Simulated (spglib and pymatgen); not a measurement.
TiTl$_{2}$F$_{6}$: a form to analyse

Space group P-3m1 (No. 164); a = b = 5.919 Å, c = 4.764 Å, α = β = 90.00°, γ = 120.00°

```json
[
 {"atom": "Ti", "site": "1a", "symmetry": "-3m.", "x": "0.0000", "y": "0.0000", "z": "0.0000"},
 {"atom": "Tl", "site": "2d", "symmetry": "3m.", "x": "0.6667", "y": "0.3333", "z": "0.3126"},
 {"atom": "F", "site": "6i", "symmetry": ".m.", "x": "0.1522", "y": "0.3044", "z": "0.2211"}
]
```

Problem. List the strongest reflections for Mo Kα radiation (λ = 0.71073 Å).

Solution. Simulated powder pattern, Mo Kα, λ = 0.71073 Å (kinematic, ideal powder, no thermal factors, no anomalous dispersion; the 30 strongest lines at most, above 1 %, up to 2θ = 45°):

| 2θ (°) | d (Å) | I/Imax (%) | hkl |
|---|---|---|---|
| 7.95 | 5.126 | 15 | (1 0 -1 0) |
| 11.69 | 3.490 | 100 | (1 0 -1 1)+(0 1 -1 1) |
| 13.79 | 2.960 | 55 | (1 1 -2 0) |
| 15.94 | 2.563 | 10 | (2 0 -2 0) |
| 16.25 | 2.514 | 5.6 | (1 1 -2 1) |
| 17.16 | 2.382 | 7.6 | (0002) |
| 18.12 | 2.257 | 61 | (0 2 -2 1)+(2 0 -2 1) |
| 18.94 | 2.160 | 27 | (0 1 -1 2)+(1 0 -1 2) |
| 21.14 | 1.937 | 5.7 | (2 1 -3 0) |
| 22.08 | 1.856 | 8.5 | (1 1 -2 2) |
| 22.84 | 1.795 | 33 | (2 1 -3 1)+(1 2 -3 1) |
| 23.50 | 1.745 | 17 | (2 0 -2 2)+(0 2 -2 2) |
| 24.01 | 1.709 | 13 | (3 0 -3 0) |
| 27.10 | 1.517 | 4.1 | (1 0 -1 3)+(0 1 -1 3) |
| 27.35 | 1.503 | 22 | (1 2 -3 2)+(2 1 -3 2) |
| 27.79 | 1.480 | 14 | (2 2 -4 0) |
| 29.42 | 1.399 | 16 | (1 1 -2 3) |
| 30.24 | 1.362 | 17 | (1 3 -4 1)+(3 1 -4 1) |
| 32.84 | 1.257 | 6.1 | (2 2 -4 2) |
| 33.38 | 1.238 | 9.3 | (4 0 -4 1)+(0 4 -4 1) |
| 33.85 | 1.221 | 10 | (3 1 -4 2)+(1 3 -4 2) |
| 35.58 | 1.163 | 8.8 | (3 0 -3 3)+(0 3 -3 3) |
| 35.67 | 1.160 | 6.4 | (1 0 -1 4)+(0 1 -1 4) |
| 36.27 | 1.142 | 10 | (3 2 -5 1)+(2 3 -5 1) |
| 36.71 | 1.129 | 4.2 | (0 4 -4 2)+(4 0 -4 2) |
| 37.05 | 1.119 | 7.5 | (4 1 -5 0) |
| 38.32 | 1.083 | 5.3 | (2 2 -4 3) |
| 39.39 | 1.054 | 5.7 | (2 3 -5 2)+(3 2 -5 2) |
| 41.00 | 1.015 | 8.3 | (2 1 -3 4)+(1 2 -3 4) |
| 43.97 | 0.949 | 7.2 | (2 4 -6 1)+(4 2 -6 1) |

The structure is the DFT-relaxed one (GGA, GGA+U or r2SCAN) of Materials Project entry mp-10402. By spglib and pymatgen, symprec 0.01 Å.
